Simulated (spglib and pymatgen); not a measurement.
# DyTlSe$_{2}$ structure problem

This cell was written in a non-standard basis with a shifted origin.

```
DyTlSe2
1.0
    0.00000     2.40432    -7.73011
    0.00000     2.40432    15.46022
    2.08220     1.20216     7.73011
Dy Se Tl
1 2 1
Cartesian
  1.40661   3.46186   3.39622
  1.40661   3.46186   9.55094
  1.40661   1.05754   4.97162
  1.40661   3.46186  14.99139
```

Find the space group, the conventional cell and the occupied Wyckoff positions.

Trigonal, point group -3m, Pearson symbol hR4; the primitive cell holds 4 atoms. Sites, in one of the equivalent choices of origin:

Space group R-3m, hexagonal axes (No. 166); a = b = 4.164 Å, c = 23.190 Å, α = β = 90.00°, γ = 120.00°

```
atom  site  symmetry       x       y       z
----  ----  --------  ------  ------  ------
Dy      3a       -3m  0.0000  0.0000  0.0000
Tl      3b       -3m  0.0000  0.0000  0.5000
Se      6c        3m  0.0000  0.0000  0.2654
```

The structure is the DFT-relaxed one (GGA, GGA+U or r2SCAN) of Materials Project entry mp-568062. Analysis: spglib and pymatgen, 0.01 Å.
